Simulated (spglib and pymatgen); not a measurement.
## WCl$_{6}$: a form to analyse

A powder of WCl6 is trigonal.

Simulated powder pattern, Cu Kα, λ = 1.54184 Å (kinematic, ideal powder, no thermal factors, no anomalous dispersion; the 18 strongest lines at most, above 1 %, up to 2θ = 90°):

| 2θ (°) | I/Imax (%) |
|---|---|
| 16.51 | 100 |
| 17.98 | 67 |
| 22.53 | 7.9 |
| 24.51 | 31 |
| 29.70 | 25 |
| 32.74 | 30 |
| 33.38 | 8.3 |
| 35.07 | 17 |
| 38.17 | 20 |
| 42.61 | 30 |
| 44.66 | 10 |
| 45.28 | 11 |
| 46.00 | 15 |
| 51.04 | 16 |
| 53.98 | 12 |
| 54.56 | 7.5 |
| 55.18 | 15 |
| 62.37 | 7.7 |

Index the lines and give the lattice centring and cell parameters.

Centring P, a = 10.736 Å, b = 10.736 Å, c = 5.821 Å, α = 90.00°, β = 90.00°, γ = 120.00°. Lines: 16.51° (1 1 -2 0), 17.98° (0 1 -1 1)+(1 0 -1 1), 22.53° (1 1 -2 1), 24.51° (2 0 -2 1)+(0 2 -2 1), 29.70° (1 2 -3 1)+(2 1 -3 1), 32.74° (3 0 -3 1)+(0 3 -3 1), 33.38° (2 2 -4 0), 35.07° (1 1 -2 2), 38.17° (3 1 -4 1)+(1 3 -4 1), 42.61° (3 0 -3 2)+(0 3 -3 2), 44.66° (4 1 -5 0), 45.28° (2 3 -5 1)+(3 2 -5 1), 46.00° (2 2 -4 2), 51.04° (3 3 -6 0), 53.98° (1 2 -3 3)+(2 1 -3 3), 54.56° (4 2 -6 1)+(2 4 -6 1), 55.18° (4 1 -5 2)+(1 4 -5 2), 62.37° (5 2 -7 0). The structure behind the pattern has space group P-3m1 (No. 164); the lines alone need not fix it.

Structure: Materials Project mp-23178, relaxed with DFT. (spglib and pymatgen; tolerance 0.01 Å.)
